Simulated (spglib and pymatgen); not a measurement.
# Ce₃(SiRh)₄ in Immm

Space group Immm (No. 71); a = 4.0503 Å, b = 4.1757 Å, c = 24.4032 Å, α = β = γ = 90.00°

```csv
atom,site,symmetry,x,y,z
Ce,2d,mmm,0.0000,0.5000,0.0000
Ce,4i,mm2,0.0000,0.0000,0.1444
Si,4i,mm2,0.0000,0.0000,0.3015
Si,4j,mm2,0.5000,0.0000,0.0484
Rh,4i,mm2,0.0000,0.0000,0.4009
Rh,4j,mm2,0.0000,0.5000,0.2498
```

Q: What layers does a cut along (110) meet, and what is the surface unit cell?

A: Surface mesh 5.817 Å × 12.543 Å, angle 103.4°, area 70.98 Å². The stacking repeats (up to a lateral shift) every 2.907 Å. Layers (atoms within 0.1 Å grouped), per mesh:

```json
[
 {"layer": "1", "height (Å)": "0.00", "atoms": "Ce Rh2 Si2", "gap to next (Å)": "1.45"},
 {"layer": "2", "height (Å)": "1.45", "atoms": "Ce2 Rh2 Si2", "gap to next (Å)": "1.45"}
]
```

Structure: Materials Project mp-1102698, relaxed with DFT. By spglib and pymatgen, symprec 0.01 Å.
